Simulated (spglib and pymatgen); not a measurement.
## DyTlSe₂ in R-3m

Space group R-3m, hexagonal axes (No. 166); a = 4.164 Å, b = 4.164 Å, c = 23.190 Å, α = 90.00°, β = 90.00°, γ = 120.00°

```
atom  site  symmetry       x       y       z
----  ----  --------  ------  ------  ------
Dy      3a       -3m  0.0000  0.0000  0.0000
Tl      3b       -3m  0.0000  0.0000  0.5000
Se      6c        3m  0.0000  0.0000  0.2654
```

Question: Describe the stacking of atomic layers parallel to (110) and the surface mesh of an ideal cut.

Answer: Surface mesh 7.213 Å × 8.095 Å, angle 107.3°, area 55.76 Å². The stacking repeats (up to a lateral shift) every 2.082 Å. Layers (atoms within 0.1 Å grouped), per mesh:

```tsv
layer	height (Å)	atoms	formal charge	gap to next (Å)
1	0.00	Tl Se2 Dy	0	2.08
```

With formal charges Dy +3, Tl +1, Se -2: every layer is neutral, Tasker type I (non-polar).

The structure is the DFT-relaxed one (GGA, GGA+U or r2SCAN) of Materials Project entry mp-568062. Analysis: spglib and pymatgen, 0.01 Å.
